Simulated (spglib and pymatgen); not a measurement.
Film: Ho3Tl5, Cmcm (No. 63), a = 10.2880 Å, b = 7.9197 Å, c = 10.5938 Å, α = β = γ = 90.00°.

Substrate: GaAs, F-43m (No. 216), a = b = c = 5.7502 Å, α = β = γ = 90.00°; face (001).

Task: How well do low-index faces of Ho3Tl5 match GaAs (001)? Give a small common cell within about 3 % in length and 1 % in angle.

Result: This is not unique; one that fits is lattice matching after Zur and McGill, cells up to 250 Å², about 3 % in length and 1 % in angle, strain as put on the film; geometry alone, chemistry at the interface ignored.

```
film face  film meshes  substrate meshes  area (Å²)  side 1 (Å)  side 2 (Å)  angle (°)  strain 1 (%)  strain 2 (%)
---------  -----------  ----------------  ---------  ----------  ----------  ---------  ------------  ------------
(100)             none                 –          –           –           –          –             –             –
(010)             none                 –          –           –           –          –             –             –
(001)                4                10      165.3        8.13       20.33       90.0          +2.7          -1.2
(110)             none                 –          –           –           –          –             –             –
```

GaAs: The structure is the DFT-relaxed one (GGA, GGA+U or r2SCAN) of Materials Project entry mp-2534.

Structure: Materials Project mp-1188242, relaxed with DFT. Analysis: spglib and pymatgen, 0.01 Å.
